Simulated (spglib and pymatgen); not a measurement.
## Ba₂Sm(CuO₂)₄: one structure

```cif
data_Ba4Cu8O16Sm2
_chemical_formula_sum 'Ba4 Sm2 Cu8 O16'
_space_group_name_H-M_alt 'Cmmm'
_space_group_IT_number 65
_space_group_name_Hall '-C 2 2'
_cell_length_a 3.90585
_cell_length_b 27.63143
_cell_length_c 3.92857
_cell_angle_alpha 90.000
_cell_angle_beta 90.000
_cell_angle_gamma 90.000
loop_
_atom_site_label
_atom_site_type_symbol
_atom_site_symmetry_multiplicity
_atom_site_Wyckoff_symbol
_atom_site_fract_x
_atom_site_fract_y
_atom_site_fract_z
_atom_site_occupancy
Ba1 Ba 4 j 0.50000 0.13565 0.50000 1
Sm1 Sm 2 c 0.00000 0.50000 0.50000 1
Cu1 Cu 4 i 0.00000 0.06207 0.00000 1
Cu2 Cu 4 i 0.00000 0.21253 0.00000 1
O1 O 4 i 0.00000 0.14574 0.00000 1
O2 O 4 i 0.00000 0.44618 0.00000 1
O3 O 4 i 0.00000 0.28091 0.00000 1
O4 O 4 j 0.50000 0.44601 0.50000 1
```

### Question
List the strongest reflections for Fe Kα radiation (λ = 1.93735 Å).

### Answer
Simulated powder pattern, Fe Kα, λ = 1.93735 Å (kinematic, ideal powder, no thermal factors, no anomalous dispersion; the 30 strongest lines at most, above 1 %, up to 2θ = 90°):

```json
[
 {"2θ (°)": "8.04", "d (Å)": "13.816", "I/Imax (%)": "58", "hkl": "(020)"},
 {"2θ (°)": "24.28", "d (Å)": "4.605", "I/Imax (%)": "6.2", "hkl": "(060)"},
 {"2θ (°)": "29.01", "d (Å)": "3.867", "I/Imax (%)": "14", "hkl": "(110)"},
 {"2θ (°)": "29.71", "d (Å)": "3.779", "I/Imax (%)": "20", "hkl": "(021)"},
 {"2θ (°)": "32.57", "d (Å)": "3.454", "I/Imax (%)": "5.3", "hkl": "(080)"},
 {"2θ (°)": "32.96", "d (Å)": "3.415", "I/Imax (%)": "16", "hkl": "(041)"},
 {"2θ (°)": "37.82", "d (Å)": "2.989", "I/Imax (%)": "43", "hkl": "(061)"},
 {"2θ (°)": "40.84", "d (Å)": "2.776", "I/Imax (%)": "97", "hkl": "(170)"},
 {"2θ (°)": "41.15", "d (Å)": "2.756", "I/Imax (%)": "100", "hkl": "(111)"},
 {"2θ (°)": "42.84", "d (Å)": "2.653", "I/Imax (%)": "11", "hkl": "(131)"},
 {"2θ (°)": "43.86", "d (Å)": "2.594", "I/Imax (%)": "65", "hkl": "(081)"},
 {"2θ (°)": "47.32", "d (Å)": "2.414", "I/Imax (%)": "12", "hkl": "(190)"},
 {"2θ (°)": "49.76", "d (Å)": "2.303", "I/Imax (%)": "4.1", "hkl": "(0 12 0)"},
 {"2θ (°)": "50.58", "d (Å)": "2.267", "I/Imax (%)": "18", "hkl": "(171)"},
 {"2θ (°)": "56.20", "d (Å)": "2.057", "I/Imax (%)": "9.4", "hkl": "(191)"},
 {"2θ (°)": "58.79", "d (Å)": "1.974", "I/Imax (%)": "20", "hkl": "(0 14 0)"},
 {"2θ (°)": "59.09", "d (Å)": "1.964", "I/Imax (%)": "31", "hkl": "(002)"},
 {"2θ (°)": "59.47", "d (Å)": "1.953", "I/Imax (%)": "30", "hkl": "(200)"},
 {"2θ (°)": "62.74", "d (Å)": "1.861", "I/Imax (%)": "5.7", "hkl": "(1 11 1)"},
 {"2θ (°)": "69.69", "d (Å)": "1.695", "I/Imax (%)": "3.8", "hkl": "(241)"},
 {"2θ (°)": "70.12", "d (Å)": "1.686", "I/Imax (%)": "7.5", "hkl": "(1 13 1)"},
 {"2θ (°)": "72.67", "d (Å)": "1.635", "I/Imax (%)": "14", "hkl": "(261)"},
 {"2θ (°)": "74.33", "d (Å)": "1.604", "I/Imax (%)": "36", "hkl": "(172)"},
 {"2θ (°)": "75.57", "d (Å)": "1.581", "I/Imax (%)": "4.1", "hkl": "(0 16 1)"},
 {"2θ (°)": "76.76", "d (Å)": "1.560", "I/Imax (%)": "27", "hkl": "(281)"},
 {"2θ (°)": "78.33", "d (Å)": "1.534", "I/Imax (%)": "29", "hkl": "(1 15 1)"},
 {"2θ (°)": "78.96", "d (Å)": "1.524", "I/Imax (%)": "5.1", "hkl": "(192)"},
 {"2θ (°)": "88.17", "d (Å)": "1.392", "I/Imax (%)": "14", "hkl": "(0 14 2)"},
 {"2θ (°)": "88.50", "d (Å)": "1.388", "I/Imax (%)": "13", "hkl": "(2 14 0)"},
 {"2θ (°)": "88.76", "d (Å)": "1.385", "I/Imax (%)": "20", "hkl": "(202)"}
]
```

Structure: Materials Project mp-1214577, relaxed with DFT. (spglib and pymatgen; tolerance 0.01 Å.)
